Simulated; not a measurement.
Job for C3H11ClSi2, SMILES CC[Si@@](C)([SiH3])Cl, PBE-D3(BJ)/def2-SVP.

Input for the program:
```yaml
crystal:
  periodic: [false, false, false]
  atoms:
    - {symbol: C, position_ang: [-2.07434933, -1.14069090, 1.52389697]}
    - {symbol: C, position_ang: [-0.56355962, -0.89259941, 1.48117815]}
    - {symbol: Si, position_ang: [-0.00221463, 0.24517212, 0.08871581]}
    - {symbol: C, position_ang: [-0.85668193, 1.91220770, 0.16360326]}
    - {symbol: Si, position_ang: [2.33409982, 0.44756207, 0.01043918]}
    - {symbol: Cl, position_ang: [-0.55835464, -0.66541518, -1.72526855]}
    - {symbol: H, position_ang: [-2.63536308, -0.20805141, 1.69719422]}
    - {symbol: H, position_ang: [-2.34535126, -1.84070519, 2.33039405]}
    - {symbol: H, position_ang: [-2.43132477, -1.57014202, 0.57438588]}
    - {symbol: H, position_ang: [-0.21087238, -0.44825240, 2.43172460]}
    - {symbol: H, position_ang: [-0.01753227, -1.84735679, 1.37524945]}
    - {symbol: H, position_ang: [-0.54113465, 2.55777906, -0.67058994]}
    - {symbol: H, position_ang: [-0.61815288, 2.42851420, 1.10853228]}
    - {symbol: H, position_ang: [-1.95039619, 1.79094305, 0.10251866]}
    - {symbol: H, position_ang: [2.96485438, -0.90133702, -0.12501700]}
    - {symbol: H, position_ang: [2.74234535, 1.29030525, -1.15536993]}
    - {symbol: H, position_ang: [2.85610930, 1.08857819, 1.26030324]}
basis:
  gaussian:
    orbitals: def2-SVP
hamiltonian:
  xc: pbe
  dispersion: d3bj
relax: {f_tol: 0.002, max_steps: 200}
```

Log of the run:

```
WARN dft: RAYON_NUM_THREADS=2 ignored (pool sized by the plan → 2); use --threads N
Functional definition: PBE
integrals: 0.11 GiB planned
1699 factors; their error is unknown
mean field: 0.57 GiB planned
mean field evaluation 1: about -31525.9724 eV, gradient 7.6e1 eV
mean field evaluation 2: about -31499.9023 eV, gradient 1.2e2 eV
mean field evaluation 4: about -31540.8101 eV, gradient 7.3e0 eV
mean field evaluation 8: about -31540.8518 eV, gradient 2.7e-1 eV
mean field evaluation 16: about -31540.8520 eV, gradient 2.0e-4 eV
mean field -31540.85200305 eV, -1159.1049319549 hartree, gradient 3.9e-5 eV, S^2 0.000000; 0 other end points of the search recorded, 0 dependent functions left out
the calculation of the forces begins
reference -31540.85204721 eV, -1159.1049335776 hartree; 37, 37 occupied and 114, 114 virtual orbitals, 1699 factors
relax step   1: F+E_penalty+E_count = -31541.32219539 eV  Δ(F+E_penalty+E_count) = +0.000e0 eV  max|allowed force component| = 2.263e-1 eV/Å  Δτ_max = 0.0000 Å  (29 SCF iters, accepted)
these checks for a lower state are left out or cut short: starts, cluster_reference, orbital_swaps, neighbouring_geometries, increment
integrals: 0.11 GiB planned
1699 factors; their error is unknown
mean field: 0.57 GiB planned
mean field -31540.86538416 eV, -1159.1054237014 hartree, gradient 1.2e-5 eV, S^2 0.000000; 0 other end points of the search recorded, 0 dependent functions left out
the calculation of the forces begins
reference -31540.86542840 eV, -1159.1054253272 hartree; 37, 37 occupied and 114, 114 virtual orbitals, 1699 factors
relax step   2: F+E_penalty+E_count = -31541.33371772 eV  Δ(F+E_penalty+E_count) = -1.152e-2 eV  max|allowed force component| = 8.149e-2 eV/Å  Δτ_max = 0.0131 Å  (30 SCF iters, accepted)
these checks for a lower state are left out or cut short: starts, cluster_reference, orbital_swaps, neighbouring_geometries, increment
integrals: 0.11 GiB planned
1699 factors; their error is unknown
mean field: 0.57 GiB planned
mean field evaluation 32: about -31540.8674 eV, gradient 1.3e-5 eV
mean field -31540.86735920 eV, -1159.1054962828 hartree, gradient 1.3e-5 eV, S^2 0.000000; 0 other end points of the search recorded, 0 dependent functions left out
the calculation of the forces begins
reference -31540.86740348 eV, -1159.1054979101 hartree; 37, 37 occupied and 114, 114 virtual orbitals, 1699 factors
relax step   3: F+E_penalty+E_count = -31541.33484883 eV  Δ(F+E_penalty+E_count) = -1.131e-3 eV  max|allowed force component| = 2.669e-2 eV/Å  Δτ_max = 0.0095 Å  (31 SCF iters, accepted)
these checks for a lower state are left out or cut short: starts, cluster_reference, orbital_swaps, neighbouring_geometries, increment
integrals: 0.11 GiB planned
1699 factors; their error is unknown
mean field: 0.57 GiB planned
mean field -31540.86745199 eV, -1159.1054996929 hartree, gradient 1.6e-5 eV, S^2 0.000000; 0 other end points of the search recorded, 0 dependent functions left out
the calculation of the forces begins
reference -31540.86749626 eV, -1159.1055013197 hartree; 37, 37 occupied and 114, 114 virtual orbitals, 1699 factors
relax step   4: F+E_penalty+E_count = -31541.33492935 eV  Δ(F+E_penalty+E_count) = -8.051e-5 eV  max|allowed force component| = 9.767e-3 eV/Å  Δτ_max = 0.0056 Å  (22 SCF iters, accepted)
these checks for a lower state are left out or cut short: starts, cluster_reference, orbital_swaps, neighbouring_geometries, increment
integrals: 0.11 GiB planned
1699 factors; their error is unknown
mean field: 0.57 GiB planned
mean field -31540.86743839 eV, -1159.1054991930 hartree, gradient 1.5e-5 eV, S^2 0.000000; 0 other end points of the search recorded, 0 dependent functions left out
the calculation of the forces begins
reference -31540.86748265 eV, -1159.1055008196 hartree; 37, 37 occupied and 114, 114 virtual orbitals, 1699 factors
relax step   5: F+E_penalty+E_count = -31541.33496853 eV  Δ(F+E_penalty+E_count) = -3.918e-5 eV  max|allowed force component| = 2.672e-3 eV/Å  Δτ_max = 0.0041 Å  (23 SCF iters, accepted)
these checks for a lower state are left out or cut short: starts, cluster_reference, orbital_swaps, neighbouring_geometries, increment
integrals: 0.11 GiB planned
1699 factors; their error is unknown
mean field: 0.57 GiB planned
mean field -31540.86744286 eV, -1159.1054993573 hartree, gradient 1.2e-5 eV, S^2 0.000000; 0 other end points of the search recorded, 0 dependent functions left out
the calculation of the forces begins
reference -31540.86748712 eV, -1159.1055009837 hartree; 37, 37 occupied and 114, 114 virtual orbitals, 1699 factors
relax step   6: F+E_penalty+E_count = -31541.33497593 eV  Δ(F+E_penalty+E_count) = -7.400e-6 eV  max|allowed force component| = 1.453e-3 eV/Å  Δτ_max = 0.0034 Å  (23 SCF iters, accepted)
these checks for a lower state are left out or cut short: starts, cluster_reference, orbital_swaps, neighbouring_geometries, increment
integrals: 0.11 GiB planned
1699 factors; their error is unknown
mean field: 0.57 GiB planned
mean field -31540.86745382 eV, -1159.1054997600 hartree, gradient 2.0e-5 eV, S^2 0.000000; 0 other end points of the search recorded, 0 dependent functions left out
the calculation of the forces begins
reference -31540.86749807 eV, -1159.1055013862 hartree; 37, 37 occupied and 114, 114 virtual orbitals, 1699 factors
relax step   7: F+E_penalty+E_count = -31541.33498188 eV  Δ(F+E_penalty+E_count) = -5.953e-6 eV  max|allowed force component| = 2.508e-3 eV/Å  Δτ_max = 0.0055 Å  (22 SCF iters, accepted)
these checks for a lower state are left out or cut short: starts, cluster_reference, orbital_swaps, neighbouring_geometries, increment
integrals: 0.11 GiB planned
1699 factors; their error is unknown
mean field: 0.57 GiB planned
mean field -31540.86745636 eV, -1159.1054998534 hartree, gradient 9.8e-6 eV, S^2 0.000000; 0 other end points of the search recorded, 0 dependent functions left out
the calculation of the forces begins
reference -31540.86750060 eV, -1159.1055014793 hartree; 37, 37 occupied and 114, 114 virtual orbitals, 1699 factors
relax step   8: F+E_penalty+E_count = -31541.33498359 eV  Δ(F+E_penalty+E_count) = -1.709e-6 eV  max|allowed force component| = 2.021e-3 eV/Å  Δτ_max = 0.0029 Å  (23 SCF iters, accepted)
these checks for a lower state are left out or cut short: starts, cluster_reference, orbital_swaps, neighbouring_geometries, increment
integrals: 0.11 GiB planned
1699 factors; their error is unknown
mean field: 0.57 GiB planned
mean field evaluation 64: about -31540.8675 eV, gradient 3.2e-2 eV
mean field -31540.86746556 eV, -1159.1055001916 hartree, gradient 1.1e-5 eV, S^2 0.000000; 0 other end points of the search recorded, 0 dependent functions left out
the calculation of the forces begins
reference -31540.86750981 eV, -1159.1055018175 hartree; 37, 37 occupied and 114, 114 virtual orbitals, 1699 factors
relax step   9: F+E_penalty+E_count = -31541.33498432 eV  Δ(F+E_penalty+E_count) = -7.293e-7 eV  max|allowed force component| = 6.168e-4 eV/Å  Δτ_max = 0.0007 Å  (20 SCF iters, accepted)
integrals: 0.11 GiB planned
1699 factors; their error is unknown
mean field: 0.57 GiB planned
mean field -31540.86746556 eV, -1159.1055001916 hartree, gradient 1.1e-5 eV, S^2 0.000000; 1 other end points of the search recorded, 0 dependent functions left out
the calculation of the forces begins
reference -31540.86750981 eV, -1159.1055018175 hartree; 37, 37 occupied and 114, 114 virtual orbitals, 1699 factors
Total energy: -31541.33502856 eV, -1159.1226828149 hartree
Atom 0 at    -2.080274    -1.157936     1.520650 Å, force    -0.000234     0.000129    -0.000066 eV/Å
Atom 1 at    -0.569256    -0.891805     1.493079 Å, force     0.000171    -0.000106    -0.000254 eV/Å
Atom 2 at    -0.004602     0.248780     0.089305 Å, force     0.000195     0.000617     0.000305 eV/Å
Atom 3 at    -0.854925     1.930027     0.166171 Å, force    -0.000004     0.000051    -0.000015 eV/Å
Atom 4 at     2.338060     0.444605     0.004910 Å, force    -0.000018     0.000062     0.000168 eV/Å
Atom 5 at    -0.565093    -0.666666    -1.730668 Å, force    -0.000074    -0.000252    -0.000151 eV/Å
Atom 6 at    -2.659031    -0.224657     1.678813 Å, force     0.000121    -0.000089    -0.000010 eV/Å
Atom 7 at    -2.357314    -1.858966     2.334442 Å, force     0.000093    -0.000021     0.000001 eV/Å
Atom 8 at    -2.422627    -1.600722     0.563376 Å, force     0.000023    -0.000034     0.000150 eV/Å
Atom 9 at    -0.225325    -0.428443     2.445409 Å, force    -0.000038    -0.000045    -0.000064 eV/Å
Atom 10 at    -0.003175    -1.843279     1.395219 Å, force    -0.000072     0.000048    -0.000051 eV/Å
Atom 11 at    -0.545170     2.569469    -0.683804 Å, force    -0.000029    -0.000096     0.000025 eV/Å
Atom 12 at    -0.592969     2.450823     1.110560 Å, force    -0.000117    -0.000090     0.000025 eV/Å
Atom 13 at    -1.956682     1.810298     0.125200 Å, force    -0.000011     0.000030    -0.000015 eV/Å
Atom 14 at     2.969901    -0.915302    -0.131108 Å, force    -0.000079    -0.000063     0.000034 eV/Å
Atom 15 at     2.750297     1.290418    -1.170621 Å, force    -0.000019    -0.000126    -0.000035 eV/Å
Atom 16 at     2.870304     1.089866     1.260958 Å, force     0.000092    -0.000016    -0.000046 eV/Å
Dipole moment:    -0.114032     0.156411     0.377471 e Å
```

The calculation finished and met its thresholds.

Cost: about 90 core-seconds (a rough figure).
